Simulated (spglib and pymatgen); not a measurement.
# CeCdPd structure problem

This cell was written in a non-standard basis with a shifted origin.

```cif
data_Cd3Ce3Pd3
_chemical_formula_sum 'Cd3 Ce3 Pd3'
_space_group_name_H-M_alt 'P 1'
_space_group_IT_number 1
_cell_length_a 4.05351
_cell_length_b 7.73256
_cell_length_c 8.73060
_cell_angle_alpha 116.285
_cell_angle_beta 117.664
_cell_angle_gamma 90.000
loop_
_space_group_symop_operation_xyz
  'x, y, z'
loop_
_atom_site_label
_atom_site_type_symbol
_atom_site_fract_x
_atom_site_fract_y
_atom_site_fract_z
_atom_site_occupancy
Cd1 Cd 0.43094 0.84169 0.49626 1
Cd2 Cd 0.68013 0.34007 0.74545 1
Cd3 Cd 0.18175 0.09088 0.24707 1
Ce1 Ce 0.33966 0.09088 0.90498 1
Ce2 Ce 0.52222 0.68216 0.08754 1
Ce3 Ce 0.93094 0.49960 0.49626 1
Pd1 Pd 0.76427 0.75755 0.82959 1
Pd2 Pd 0.93094 0.09088 0.49626 1
Pd3 Pd 0.09761 0.42421 0.16293 1
```

Task: Reduce this cell to its standard setting and name the space group.

Result: Hexagonal, point group -6m2, Pearson symbol hP9; the primitive cell holds 9 atoms. Sites, in one of the equivalent choices of origin:

Space group P-62m (No. 189); a = 7.733 Å, b = 7.733 Å, c = 4.054 Å, α = 90.00°, β = 90.00°, γ = 120.00°

| atom | site | symmetry | x | y | z |
|---|---|---|---|---|---|
| Ce | 3g | m2m | 0.5913 | 0.5913 | 0.5000 |
| Cd | 3f | m2m | 0.2492 | 0.2492 | 0.0000 |
| Pd | 2c | -6.. | 0.3333 | 0.6667 | 0.0000 |
| Pd | 1b | -62m | 0.0000 | 0.0000 | 0.5000 |

The structure is the DFT-relaxed one (GGA, GGA+U or r2SCAN) of Materials Project entry mp-1079977. By spglib and pymatgen, symprec 0.01 Å.
